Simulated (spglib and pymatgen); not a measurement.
**Y2Mn2O7 structure problem**

A powder of Y2Mn2O7 is cubic.

Simulated powder pattern, Cu Kα1, λ = 1.54056 Å (kinematic, ideal powder, no thermal factors, no anomalous dispersion; the 18 strongest lines at most, above 1 %, up to 2θ = 90°):

| 2θ (°) | I/Imax (%) |
|---|---|
| 15.49 | 3.3 |
| 29.91 | 1.1 |
| 31.27 | 100 |
| 36.26 | 23 |
| 39.64 | 10 |
| 47.69 | 3.8 |
| 52.22 | 50 |
| 54.81 | 1.8 |
| 62.13 | 39 |
| 65.23 | 8.1 |
| 67.50 | 1.0 |
| 76.98 | 6.7 |
| 79.11 | 1.8 |
| 84.71 | 1.1 |
| 85.41 | 16 |
| 88.19 | 12 |

Q: Index the lines and give the lattice centring and cell parameters.

A: With 1/d² = (h² + k² + l²)/a², the values of sin²θ stand in the ratios 3 : 11 : 12 : 16 : 19 : 27 : 32 : 35 : 44 : 48 : 51 : 64 : 67 : 75 : 76 : 80. Centring F, a = b = c = 9.901 Å, α = β = γ = 90.00°. Lines: 15.49° (111), 29.91° (311), 31.27° (222), 36.26° (400), 39.64° (331), 47.69° (511)+(333), 52.22° (440), 54.81° (531), 62.13° (622), 65.23° (444), 67.50° (711)+(551), 76.98° (800), 79.11° (733), 84.71° (751)+(555), 85.41° (662), 88.19° (840). The structure behind the pattern has space group Fd-3m, origin choice 1 (No. 227); the lines alone need not fix it.

The structure is the DFT-relaxed one (GGA, GGA+U or r2SCAN) of Materials Project entry mp-18831. (spglib and pymatgen; tolerance 0.01 Å.)
